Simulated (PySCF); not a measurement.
Gas-phase reaction: GaBr3 + 2 H2 → GaH + 3 HBr

Method: PySCF energies plus ideal-gas RRHO corrections (1 bar). † marks an energy on the PBE0/def2-TZVP geometry and frequencies; other levels use their own. CCSD(T) freezes the core. 6-31G* has spherical d functions here. All species are closed-shell singlets. B3LYP is the form with VWN-RPA correlation. Br, Ga: all electrons, no relativistic terms. GaH: computed as isolated molecules; such fragments, hydroxides, amides, oligomers or adducts are transient or little studied in the gas. CCSD(T) isn't extrapolated to the basis-set limit; its ΔH°(298 K) is 396.2 kJ in def2-SVP and 416.8 kJ in def2-TZVPP. The harmonic model lacks anharmonicity and excited electronic states, which grow with temperature; levels with a mode under 35 cm⁻¹ are left out. Soft modes under 120 cm⁻¹ make the harmonic entropy rough for GaBr3.

ΔH° and ΔS° at 298 K: B3LYP/def2-TZVP† 381 kJ, 174 J/K; CCSD(T)/def2-SVP† 396 kJ, 174 J/K; HF/6-31G* 402 kJ, 177 J/K; HF/def2-TZVP† 401 kJ, 174 J/K; M06-2X/def2-TZVP† 458 kJ, 174 J/K.

Question: With the heat capacities included, give log10 K (1 bar) at 1200, 1400, 1600, 2000, 2500 K from B3LYP/def2-TZVP†, CCSD(T)/def2-SVP†, HF/6-31G*, HF/def2-TZVP†, M06-2X/def2-TZVP†.

Answer: 
| T (K) | B3LYP/def2-TZVP† | CCSD(T)/def2-SVP† | HF/6-31G* | HF/def2-TZVP† | M06-2X/def2-TZVP† |
|---|---|---|---|---|---|
| 1200 | -8.1 | -8.8 | -8.9 | -9.0 | -11.5 |
| 1400 | -5.8 | -6.4 | -6.5 | -6.6 | -8.7 |
| 1600 | -4.2 | -4.6 | -4.7 | -4.8 | -6.7 |
| 2000 | -1.8 | -2.2 | -2.2 | -2.3 | -3.8 |
| 2500 | 0.1 | -0.2 | -0.2 | -0.3 | -1.5 |
